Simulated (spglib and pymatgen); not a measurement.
## HoSc(BO3)2 structure problem

The cell below is in an arbitrary setting: basis, origin, orientation and order of atoms are not standard.

```
CELL_PARAMETERS angstrom
      4.89748     0.00000     0.00000
      2.44874    -1.41378    10.70419
      0.00000    -2.82756     5.35209
ATOMIC_POSITIONS crystal
  B  0.20233 0.60110 0.29784
  B  0.69319 0.61937 0.78871
  Ho 0.44776 0.11023 0.54327
  O  0.40240 0.89071 0.24199
  O  0.96856 0.63479 0.75383
  O  0.18288 0.89591 0.71223
  O  0.92696 0.58567 0.33271
  O  0.71264 0.32455 0.37431
  O  0.49312 0.32975 0.84455
  Sc 0.94776 0.11023 0.04327
```

**Question.** What is the symmetry of this crystal? Give space group, standard cell and sites.

**Answer.** Trigonal, point group -3, Pearson symbol hR10; the primitive cell holds 10 atoms. Sites, in one of the equivalent choices of origin:

Space group R-3, hexagonal axes (No. 148); a = b = 4.8975 Å, c = 16.0563 Å, α = β = 90.00°, γ = 120.00°

```json
[
 {"atom": "Ho", "site": "3a", "symmetry": "-3.", "x": "0.0000", "y": "0.0000", "z": "0.0000"},
 {"atom": "Sc", "site": "3b", "symmetry": "-3.", "x": "0.0000", "y": "0.0000", "z": "0.5000"},
 {"atom": "B", "site": "6c", "symmetry": "3.", "x": "0.0000", "y": "0.0000", "z": "0.2454"},
 {"atom": "O", "site": "18f", "symmetry": "1", "x": "0.0181", "y": "0.2921", "z": "0.2468"}
]
```

Coordinates from mp-1223873 of the Materials Project (computed, not measured). (spglib and pymatgen; tolerance 0.01 Å.)
